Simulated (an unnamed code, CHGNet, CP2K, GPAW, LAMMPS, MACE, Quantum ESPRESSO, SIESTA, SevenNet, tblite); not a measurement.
# Running In2O3 with crystalline order left by the classical run (85 atoms) with SIESTA, part 2 of 2

Aim: run In2O3 with crystalline order left by the classical run (85 atoms) in SIESTA and see how near its forces come to a plane-wave reference.

Program: SIESTA 5.4.2; the method stands at each step. Banners, paths, timers and routine set-up lines are dropped from the logs unmarked, and long logs keep their key lines alone; longer cuts are marked. The potentials were converted by us to PSML.

So far. Step 2 (PBE, DZP, shift 0.01 Ry, mesh 500 Ry): Forces lie 39 % from the reference's. Step 3 (PBE, SZP, shift 0.01 Ry, mesh 500 Ry): Against the first run (39 %), the force difference from the reference is 41 %, with 935 basis functions against 1275.

**4. revPBE, PBE potentials, DZP, shift 0.01 Ry, mesh 500 Ry**

Method: Kohn-Sham DFT, revPBE, PseudoDojo 0.4.1 norm-conserving pseudopotentials (converted to PSML), numerical atomic orbitals (DZP), diagonalisation.

input.fdf

```
SystemLabel cell
NumberOfAtoms 85
NumberOfSpecies 2
%block ChemicalSpeciesLabel
  1 49 In
  2 8 O
%endblock ChemicalSpeciesLabel
LatticeConstant 1.0 Ang
%block LatticeVectors
  10.56142 0.00000 0.00000
  0.00000 10.56142 0.00000
  0.00000 0.00000 10.56142
%endblock LatticeVectors
PAO.BasisSize DZP
PAO.EnergyShift 0.01 Ry
XC.Functional GGA
XC.Authors revPBE
MeshCutoff 500 Ry
%block kgrid_Monkhorst_Pack
  1 0 0 0.0
  0 1 0 0.0
  0 0 1 0.0
%endblock kgrid_Monkhorst_Pack
SolutionMethod diagon
OccupationFunction FD
ElectronicTemperature 580 K
SCF.Mixer.Method Pulay
SCF.Mixer.Weight 0.15
SCF.Mixer.History 8
SCF.Mix Hamiltonian
MaxSCFIterations 300
SCF.DM.Tolerance 1e-04
SCF.H.Tolerance 1.0e-3 eV
WriteForces T
Write.HirshfeldPop T
Write.VoronoiPop T
Write.DM F
Write.H F
XML.Write F
AtomicCoordinatesFormat Fractional
%block AtomicCoordinatesAndAtomicSpecies
[... 85 atom lines left out: the same atoms as in the first run ...]
%endblock AtomicCoordinatesAndAtomicSpecies
```

Started as:

```console
> OMP_NUM_THREADS=1 mpirun -np 4 siesta < input.fdf > output.txt
```

Log:

```text
Version         : 5.4.2
reinit: System Name:
reinit: System Label: cell
initatom: Reading input for the pseudopotentials and atomic orbitals ----------
Species number:   1 Atomic number:   49 Label: In
Species number:   2 Atomic number:    8 Label: O
Ground state valence configuration (from tables):   5s02  5p01  5d00  4f00
Ground state valence configuration (from tables):   2s02  2p04  3d00  4f00
---- Processing specs for species: In
GGA--PBE XC_GGA_X_PBE--XC_GGA_C_PBE pb
Semicore shell(s) with 10 electrons included in the valence for In
---- Processing specs for species: O
GGA--PBE XC_GGA_X_PBE--XC_GGA_C_PBE pb
Semicore shell(s): 4d
Fallback to non-perturbative polarization scheme for In
Please see the manual if this is not desired in principle
[... lines left out ...]
Total number of electrons:   748.000000
[... lines left out ...]
stepf: Fermi-Dirac step function
        iscf     Eharris(eV)        E_KS(eV)     FreeEng(eV)     dDmax    Ef(eV) dHmax(eV)
[... lines left out ...]
SCF Convergence by DM+H criterion
[... lines left out ...]
SCF cycle converged after 14 iterations
[... lines left out ...]
   Max    0.876233
[... lines left out ...]
   Max    0.876233    constrained
Stress tensor Voigt[x,y,z,yz,xz,xy] (kbar):       12.82      -42.49       -7.14      -15.31       16.34        7.22
[... lines left out ...]
siesta: DEna    =       391.524589
siesta: DUscf   =        42.060800
siesta: Ex      =    -22945.133562
siesta: Ec      =     -1478.221511
siesta: Exc     =    -24423.355073
siesta: Eharris =    -84442.483776
siesta: Etot    =    -84442.483749
siesta: FreeEng =    -84442.549841
siesta: Final energy (eV):
siesta:  Band Struct. =  -11237.462610
siesta:       Kinetic =   54497.192723
siesta:       Hartree =   18944.475003
siesta:         Exch. =  -22945.133562
siesta:         Corr. =   -1478.221511
siesta:   Exch.-corr. =  -24423.355073
siesta:  Ion-electron =  -86401.178962
siesta:       Ion-ion =  -47059.617441
siesta:         Total =  -84442.483749
siesta:         Fermi =      -5.781512
siesta: Stress tensor (static) (eV/Ang**3):
siesta:     0.008001    0.004509    0.010201
siesta:     0.004509   -0.026521   -0.009553
siesta:     0.010200   -0.009553   -0.004455
siesta: Cell volume =       1178.058728 Ang**3
siesta: Pressure (static):
siesta:                Solid            Molecule  Units
siesta:           0.00008341          0.00010077  Ry/Bohr**3
siesta:           0.00765820          0.00925204  eV/Ang**3
siesta:          12.26979543         14.82340655  kBar
    Orbital volume contribution        =          56.710415 eV
    (Free)E + p_basis*V_orbitals       =      -84385.839426 eV
    (Free)Eharris+ p_basis*V_orbitals  =      -84385.839452 eV
Hirshfeld Atomic Populations:
Atom #   charge [q] valence [e]  Species
     1     0.444013   12.555987  In
     2     0.440341   12.559659  In
     3     0.476309   12.523691  In
[...]
35    -0.306144    6.306144  O
    36    -0.330865    6.330865  O
    37    -0.343753    6.343753  O
[...]
--------------------
 Total     0.000038
Voronoi Atomic Populations:
Atom #   charge [q] valence [e]  Species
[...]
33     0.603485   12.396515  In
    34     0.627822   12.372178  In
[...]
84    -0.411504    6.411504  O
    85    -0.368285    6.368285  O
--------------------
 Total     0.000038
```

Against the reference:

```yaml
r_m_s_force_component: 0.2725 eV/Å
r_m_s_difference_of_force_components: 90.97 meV/Å
longest_difference_of_force_vectors: 286.6 meV/Å
force_difference_over_r_m_s_force: 38.95 %
slope_of_forces_against_the_reference_s: 1.105
correlation_of_force_components: 0.9469
pressure: 1.227 GPa
pressure_difference: 3.442 GPa
```

Against the first run (39 %), the force difference from the reference is 39 %; the model has changed, so this is no error of the program alone.

**5. PBE, DZ, shift 0.01 Ry, mesh 500 Ry**

Method: Kohn-Sham DFT, PBE, PseudoDojo 0.4.1 norm-conserving pseudopotentials (converted to PSML), numerical atomic orbitals (DZ), diagonalisation.

Edit input.fdf of step 4 so:

```diff
@@ -13,6 +13,6 @@
 %endblock LatticeVectors
-PAO.BasisSize DZP
+PAO.BasisSize DZ
 PAO.EnergyShift 0.01 Ry
 XC.Functional GGA
-XC.Authors revPBE
+XC.Authors PBE
 MeshCutoff 500 Ry
```

Started as:

```console
> OMP_NUM_THREADS=1 mpirun -np 2 siesta < input.fdf > output.txt
```

Log:

```text
Version         : 5.4.2
reinit: System Name:
reinit: System Label: cell
initatom: Reading input for the pseudopotentials and atomic orbitals ----------
Species number:   1 Atomic number:   49 Label: In
Species number:   2 Atomic number:    8 Label: O
Ground state valence configuration (from tables):   5s02  5p01  5d00  4f00
Ground state valence configuration (from tables):   2s02  2p04  3d00  4f00
---- Processing specs for species: In
GGA--PBE XC_GGA_X_PBE--XC_GGA_C_PBE pb
Semicore shell(s) with 10 electrons included in the valence for In
[... lines left out ...]
stepf: Fermi-Dirac step function
        iscf     Eharris(eV)        E_KS(eV)     FreeEng(eV)     dDmax    Ef(eV) dHmax(eV)
[... lines left out ...]
SCF Convergence by DM+H criterion
[... lines left out ...]
SCF cycle converged after 15 iterations
[... lines left out ...]
   Max    1.029239
[... lines left out ...]
   Max    1.029239    constrained
Stress tensor Voigt[x,y,z,yz,xz,xy] (kbar):       44.41      -11.35       26.42      -17.96       18.40        3.36
[... lines left out ...]
siesta: FreeEng =    -84381.010271
[... lines left out ...]
siesta:       Ion-ion =  -47048.904266
siesta:         Total =  -84380.880264
siesta:         Fermi =      -5.874044
siesta: Stress tensor (static) (eV/Ang**3):
siesta:     0.027717    0.002098    0.011483
siesta:     0.002098   -0.007082   -0.011209
siesta:     0.011483   -0.011209    0.016488
siesta: Cell volume =       1178.058728 Ang**3
siesta: Pressure (static):
siesta:                Solid            Molecule  Units
siesta:          -0.00013477         -0.00012416  Ry/Bohr**3
siesta:          -0.01237438         -0.01140007  eV/Ang**3
siesta:         -19.82594268        -18.26492173  kBar
    Orbital volume contribution        =          37.493274 eV
    (Free)E + p_basis*V_orbitals       =      -84343.516997 eV
    (Free)Eharris+ p_basis*V_orbitals  =      -84343.516971 eV
Hirshfeld Atomic Populations:
Atom #   charge [q] valence [e]  Species
     1     0.444952   12.555048  In
     2     0.441486   12.558514  In
     3     0.477775   12.522225  In
[...]
35    -0.306113    6.306113  O
    36    -0.327823    6.327823  O
    37    -0.341940    6.341940  O
[...]
--------------------
 Total    -0.000057
Voronoi Atomic Populations:
Atom #   charge [q] valence [e]  Species
[...]
33     0.588202   12.411798  In
    34     0.612596   12.387404  In
[...]
84    -0.401332    6.401332  O
    85    -0.356161    6.356161  O
--------------------
 Total    -0.000057
```

Compared with the plane-wave run:

```yaml
r_m_s_force_component: 0.2973 eV/Å
r_m_s_difference_of_force_components: 143.7 meV/Å
longest_difference_of_force_vectors: 473.4 meV/Å
force_difference_over_r_m_s_force: 61.51 %
slope_of_forces_against_the_reference_s: 1.121
correlation_of_force_components: 0.8805
pressure: -1.983 GPa
pressure_difference: 0.2323 GPa
```

This is a coarse setting, run to see what it loses.

Against the first run (39 %), the force difference from the reference is 62 %, with 850 basis functions against 1275: the smaller basis costs accuracy.

**6. Another try, on a changed input**

Edit input.fdf of step 5 so:

```diff
@@ -13,3 +13,3 @@
 %endblock LatticeVectors
-PAO.BasisSize DZ
+PAO.BasisSize DZP
 PAO.EnergyShift 0.01 Ry
@@ -26,7 +26,7 @@
 ElectronicTemperature 580 K
-SCF.Mixer.Method Pulay
-SCF.Mixer.Weight 0.15
-SCF.Mixer.History 8
+SCF.Mixer.Method Linear
+SCF.Mixer.Weight 0.9
+SCF.Mixer.History 1
 SCF.Mix Hamiltonian
-MaxSCFIterations 300
+MaxSCFIterations 60
 SCF.DM.Tolerance 1e-04
```

Started as:

```console
> OMP_NUM_THREADS=1 mpirun -np 4 siesta < input.fdf > output.txt
```

Log:

```text
Version         : 5.4.2
reinit: System Name:
reinit: System Label: cell
initatom: Reading input for the pseudopotentials and atomic orbitals ----------
Species number:   1 Atomic number:   49 Label: In
Species number:   2 Atomic number:    8 Label: O
Ground state valence configuration (from tables):   5s02  5p01  5d00  4f00
[... lines left out ...]
Total number of electrons:   748.000000
[... lines left out ...]
stepf: Fermi-Dirac step function
        iscf     Eharris(eV)        E_KS(eV)     FreeEng(eV)     dDmax    Ef(eV) dHmax(eV)
[... lines left out ...]
   scf:   13   719825.607419   102329.346733   102329.336763955.758151********************
[...]
scf:   59   768705.311899   111115.939065   111115.934214587.925543********************
   scf:   60   800608.584722   121736.445208   121736.444852587.909943********************
SCF_NOT_CONV: SCF did not converge in maximum number of steps (required).
SCF_NOT_CONV: SCF did not converge in maximum number of steps (required).
Geom step, scf iteration, dDmax, dHmax:    0    60    587.909943    78.005093
Geom step, scf iteration, dDmax, dHmax:    0    60    587.909943    78.005093
ABNORMAL_TERMINATION
ABNORMAL_TERMINATION
Stopping Program from Node:    2
ABNORMAL_TERMINATION
Stopping Program from Node:    1
[...]
Stopping Program from Node:    3
[...]
ABNORMAL_TERMINATION
[...]
ABNORMAL_TERMINATION
Stopping Program from Node:    1
Stopping Program from Node:    0
```

The run stopped without converging, so its numbers are no property of the system. The fault in the input: mixing far too strong (mixing weight 0.9 and mixer Linear).

**7. Side by side**

Differences are against the plane-wave reference, forces as r.m.s. over components; share is that over the reference's r.m.s. force, slope the least-squares factor from reference forces to these. Total energies of different programs have different zeros and aren't compared.

| run | Δ force, r.m.s. (meV/Å) | share (%) | slope | Δ pressure (GPa) |
| --- | --- | --- | --- | --- |
| reference | - | - | - | - |
| SIESTA PBE, DZP, shift 0.01 Ry, mesh 500 Ry | 90.0 | 38.5 | 1.086 | 1.16 |
| SIESTA PBE, SZP, shift 0.01 Ry, mesh 500 Ry (coarse) | 96.8 | 41.4 | 1.129 | 3.14 |
| SIESTA revPBE, PBE potentials, DZP, shift 0.01 Ry, mesh 500 Ry | 91.0 | 38.9 | 1.105 | 3.44 |
| SIESTA PBE, DZ, shift 0.01 Ry, mesh 500 Ry (coarse) | 144 | 61.5 | 1.121 | 0.232 |

Rows marked coarse were listed beforehand as settings not expected to be converged; some can still land near the reference.

Mean charges by element (e), by run and scheme:

| run | scheme | In | O |
| --- | --- | --- | --- |
| reference | Löwdin | +1.15 | -0.73 |
| SIESTA PBE, DZP, shift 0.01 Ry, mesh 500 Ry | Hirshfeld | +0.47 | -0.31 |
| SIESTA revPBE, PBE potentials, DZP, shift 0.01 Ry, mesh 500 Ry | Hirshfeld | +0.48 | -0.32 |

The reference's Löwdin charges lack the electrons that the projection spills, 0.026 e an atom on average.

**8. Outcome**

```yaml
nearest_in_forces: a tie at 39 % of 2 runs: SIESTA PBE, DZP, shift 0.01 Ry, mesh 500 Ry; SIESTA revPBE, PBE potentials, DZP, shift 0.01 Ry, mesh 500 Ry
```

The PBE run in local orbitals, coarse settings apart, differs by 39 % (SIESTA PBE, DZP, shift 0.01 Ry, mesh 500 Ry); basis, grid and potentials can all enter. Rows with another functional or a dispersion term differ by 39 % (SIESTA revPBE, PBE potentials, DZP, shift 0.01 Ry, mesh 500 Ry), which mixes the change of model with differences of basis and potentials, some of them made for another functional. Runs with settings chosen to be coarse differ by 41 % (SIESTA PBE, SZP, shift 0.01 Ry, mesh 500 Ry) to 62 % (SIESTA PBE, DZ, shift 0.01 Ry, mesh 500 Ry), their programs' other errors included. In pressure, SIESTA PBE, SZP, shift 0.01 Ry, mesh 500 Ry misses by +3.1 GPa, at the same functional. Charges hang on scheme and program or settings: among these rows the mean for In runs from +0.47 to +1.15 e. The quench rate of 10 K/ps is many orders above laboratory rates, so the cell is likely richer in defects and strain than a real sample. The network of bonds at the start is that of the classical potential that made the cell, and needn't be the one that DFT or experiment would give. The reference's stress is far from hydrostatic: its diagonal is -4.6, 0.4, -2.5 GPa, compression counted positive. The reference's pressure of -2.2 GPa belongs to a cell and atoms that aren't relaxed at this level. The electronic-structure runs sample only Γ, in a cell whose shortest periodic width is 11 Å.

[Also dropped from logs without a mark: logging warnings of Python, and SIESTA's first energy breakdown and zero terms.]

[Logs are printed without paths, hosts, clocks, repeated set-up lines and the standing remarks that a program may print on its own settings, such as how far it seeks lower states.]

[Hosts, paths, dates, database ids (printed as entryN), source tags and the programs' standing remarks are cut or masked in the printed files.]

[This study's Quantum ESPRESSO runs used version 7.5.]
